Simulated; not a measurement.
Potential energy curve for Ga2, triplet.

Method: FIC MRCISD+Q on CASSCF(6,8)/cc-pVTZ, cores with 3d frozen.

**Question.** Relative to R = 2.75 Å, what are the energies at R = 2.18, 2.51, 3.70, 4.49 Å?

**Answer.** 19.6 mEh at 2.18 Å, 3.3 mEh at 2.51 Å, 22.6 mEh at 3.70 Å, 37.3 mEh at 4.49 Å.

The natural occupations jump between 2.51 and 2.63 Å in the active space behind MRCISD+Q.
